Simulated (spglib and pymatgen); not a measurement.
Space group R3m, hexagonal axes (No. 160); a = b = 4.244 Å, c = 30.739 Å, α = β = 90.00°, γ = 120.00°

| atom | site | symmetry | x | y | z |
|---|---|---|---|---|---|
| Bi | 3a | 3m | 0.0000 | 0.0000 | 0.6065 |
| Bi | 3a | 3m | 0.0000 | 0.0000 | 0.3968 |
| Te | 3a | 3m | 0.0000 | 0.0000 | 0.2150 |
| Se | 3a | 3m | 0.0000 | 0.0000 | 0.0024 |
| Se | 3a | 3m | 0.0000 | 0.0000 | 0.7793 |

Problem. Generate every atomic position in the conventional cell.

Solution. 15 atoms, in fractional coordinates:

| atom | x | y | z |
|---|---|---|---|
| Bi | 0.0000 | 0.0000 | 0.6065 |
| Bi | 0.3333 | 0.6667 | 0.2732 |
| Bi | 0.6667 | 0.3333 | 0.9398 |
| Bi | 0.0000 | 0.0000 | 0.3968 |
| Bi | 0.3333 | 0.6667 | 0.0635 |
| Bi | 0.6667 | 0.3333 | 0.7301 |
| Te | 0.0000 | 0.0000 | 0.2150 |
| Te | 0.3333 | 0.6667 | 0.8817 |
| Te | 0.6667 | 0.3333 | 0.5483 |
| Se | 0.0000 | 0.0000 | 0.0024 |
| Se | 0.3333 | 0.6667 | 0.6691 |
| Se | 0.6667 | 0.3333 | 0.3357 |
| Se | 0.0000 | 0.0000 | 0.7793 |
| Se | 0.3333 | 0.6667 | 0.4460 |
| Se | 0.6667 | 0.3333 | 0.1126 |

The structure is the DFT-relaxed one (GGA, GGA+U or r2SCAN) of Materials Project entry mp-1227356. By spglib and pymatgen, symprec 0.01 Å.
